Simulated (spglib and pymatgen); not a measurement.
Space group Pnma (No. 62); a = 5.389 Å, b = 7.392 Å, c = 5.186 Å, α = 90.00°, β = 90.00°, γ = 90.00°

```csv
atom,site,symmetry,x,y,z
Yb,4c,.m.,0.0611,0.2500,0.9837
Co,4b,-1,0.0000,0.0000,0.5000
O,8d,1,0.2033,0.5398,0.2002
O,4c,.m.,0.4874,0.2500,0.0787
```

### Question
List the spots of the zero-order Laue zone for the beam along [010].

### Answer
one of each Friedel pair, out to 0.68 1/Å (kinematic intensities, thin crystal, no double diffraction; above 0.5 % of the strongest):

| hkl | g (1/Å) | d (Å) | I (%) |
|---|---|---|---|
| 101 | 0.268 | 3.737 | 4.6 |
| 1 0 -1 | 0.268 | 3.737 | 4.6 |
| 200 | 0.371 | 2.694 | 79 |
| 002 | 0.386 | 2.593 | 99 |
| 201 | 0.418 | 2.391 | 1.2 |
| 2 0 -1 | 0.418 | 2.391 | 1.2 |
| 102 | 0.428 | 2.337 | 1.8 |
| 1 0 -2 | 0.428 | 2.337 | 1.8 |
| 202 | 0.535 | 1.868 | 100 |
| 2 0 -2 | 0.535 | 1.868 | 100 |
| 301 | 0.589 | 1.697 | 5.5 |
| 3 0 -1 | 0.589 | 1.697 | 5.5 |
| 103 | 0.608 | 1.646 | 1.6 |
| 1 0 -3 | 0.608 | 1.646 | 1.6 |
| 302 | 0.677 | 1.477 | 2.3 |
| 3 0 -2 | 0.677 | 1.477 | 2.3 |

Structure: Materials Project mp-687081, relaxed with DFT. Analysis: spglib and pymatgen, 0.01 Å.
